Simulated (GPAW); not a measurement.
# Magnetic state of 1 ML Fe on W(001), 3 substrate layers from several starts

Aim: find out whether 1 ML Fe on W(001), 3 substrate layers carries moments, and which collinear order costs least.

Program: GPAW 26.7.0. Level of theory: PBE; plane waves with GPAW's PAW setups, scalar-relativistic. Results are calculated unless marked as measured.

## 1. The starting structure

The cell holds 4 atoms: 3 W and 1 Fe. Its edges and angles: a = 3.165 Å, b = 3.165 Å, c = 18.547 Å, α = 90.0°, β = 90.0°, γ = 90.0°. pseudomorphic film on the substrate's lattice, hard-sphere layer spacings, unrelaxed, 14 A of vacuum. Vacuum lies along c.

As a file:

```
W Fe
1.0
     3.16469    0.00000    0.00000
     0.00000    3.16469    0.00000
     0.00000    0.00000   18.54712
W Fe
3 1
Cartesian
  0.0000 0.0000 7.0000
  1.5823 1.5823 8.5823
  0.0000 0.0000 10.1647
  1.5823 1.5823 11.5471
```

## 2. Order 1, typed as ferro +

The parallel start comes first: it fits the smallest cell, keeps the most symmetry and shows whether parallel moments form.

Contents of order1.py:

```python
import json
import numpy as np
from ase import Atoms
from ase.parallel import paropen, parprint
from gpaw import GPAW

atoms = Atoms(['W', 'W', 'W', 'Fe'],
    cell=[[3.16469, 0.0, 0.0],
         [0.0, 3.16469, 0.0],
         [0.0, 0.0, 18.547121]],
    scaled_positions=[[0.0, 0.0, 0.377417],
         [0.5, 0.5, 0.462732],
         [0.0, 0.0, 0.548047],
         [0.5, 0.5, 0.622583]],
    pbc=True,
    magmoms=[0.0, 0.0, 0.0, 2.8])
atoms.calc = GPAW(mode={'name': 'pw', 'ecut': 500},
    xc='PBE',
    kpts={'size': (10, 10, 1), 'gamma': True},
    occupations={'name': 'fermi-dirac', 'width': 0.05},
    convergence={'density': 1e-05, 'energy': 1e-05},
    maxiter=250,
    symmetry={'tolerance': 1e-4},
    txt='order1.txt')
e = atoms.get_potential_energy(force_consistent=True)
res = {'free_energy': e, 'energy_sigma0': atoms.get_potential_energy(), 'fermi_energy': atoms.calc.get_fermi_level()}
res['moments'] = atoms.get_magnetic_moments().tolist()
res['total'] = atoms.get_magnetic_moment()
parprint('site moments (muB):', np.round(res['moments'], 3))
parprint(f"total moment: {res['total']:.3f} muB")
parprint(f'free energy: {e:.6f} eV')
atoms.calc.write('order1.gpw')
with paropen('results.json', 'w') as f:
    json.dump(res, f)
```

Started as:

```sh
> OMP_NUM_THREADS=1 mpirun -n 4 gpaw python order1.py > order1.log
```

Planned after this: order 2, typed as antiferro q=(0,1/2,0) +-; start 3: antiferro q=(1/2,1/2,0) +-; run 4 (no spin polarisation); ranking. Settings of the main run: cutoff 500 eV, 5×10×1 k-mesh, fermi-dirac occupations, smearing width 0.05 eV, mesh matched on, collinear spin, starting moments 0 0 0 0 0 0 2.8 -2.8 μB.

Before running: what should come out for the largest site moment?

Opposed moments of equal size cancel, so the cell has no net moment. Symmetry leaves 4 kinds of site among the 8 atoms, and equivalent atoms carry values of equal size. The lowest state found is antiferromagnetic, reached from the start antiferro q=(1/2,1/2,0) +-, with moments up to 2.50 μB.

- lowest state found: antiferromagnetic (started as antiferro q=(1/2,1/2,0) +-)
- largest site moment: 2.50 μB
- next state: antiferromagnetic, 60.4 meV a seeded atom higher
- energy gained by spin polarisation: 434 meV a seeded atom

The next state costs 60 meV a seeded atom. This is the lowest of 4 finished starts, no proof of the ground state.

Measured cost of this study's runs, whether or not they are used above (GPAW, whole script, PBE, FeW3, cutoff 500 eV), all on 4 MPI ranks of Arm Neoverse V1, shared host:

| atoms | k-mesh | runs | wall time |
| --- | --- | --- | --- |
| 4 | 10×10×1 | 2 | 42 to 98 s each |
| 8 | 10×5×1 | 1 | 5.5 min |
| 8 | 5×10×1 | 1 | 9.2 min |

[Logs and program files are shortened in this print: banners, set-up blocks, solver, clock and traceback lines can be left out without a mark of their own.]

[Logs are printed without paths, hosts, clocks, repeated set-up lines and the standing remarks that a program may print on its own settings, such as how far it seeks lower states.]

[Hosts, paths, dates, database ids (printed as entryN), source tags and the programs' standing remarks are cut or masked in the printed files.]

[Where a cell is said to come from a database of computed structures, the database is the Materials Project.]
